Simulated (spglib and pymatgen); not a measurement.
Nd$_{2}$Pd$_{2}$Pb in P4/mbm

Space group P4/mbm (No. 127); a = 7.9928 Å, b = 7.9928 Å, c = 3.7960 Å, α = 90.00°, β = 90.00°, γ = 90.00°

| atom | site | symmetry | x | y | z |
|---|---|---|---|---|---|
| Nd | 4h | m.2m | 0.3242 | 0.1758 | 0.5000 |
| Pd | 4g | m.2m | 0.1229 | 0.3771 | 0.0000 |
| Pb | 2a | 4/m.. | 0.0000 | 0.0000 | 0.0000 |

The cell is strained by +2 % along [001]; perpendicular directions and fractional coordinates are kept.

**Question.** Give the symmetry of the changed crystal and its independent sites.

**Answer.** Tetragonal, point group 4/mmm (order 16, from 16), Pearson symbol tP10. Geometry alone; nothing is said of energy. Sites in one of the equivalent settings:

Space group P4/mbm (No. 127); a = 7.9928 Å, b = 7.9928 Å, c = 3.8719 Å, α = 90.00°, β = 90.00°, γ = 90.00°

```csv
atom,site,symmetry,x,y,z
Nd,4h,m.2m,0.3242,0.1758,0.5000
Pd,4g,m.2m,0.1229,0.3771,0.0000
Pb,2a,4/m..,0.0000,0.0000,0.0000
```

The structure is the DFT-relaxed one (GGA, GGA+U or r2SCAN) of Materials Project entry mp-1205552. Worked out with spglib and pymatgen to 0.01 Å.
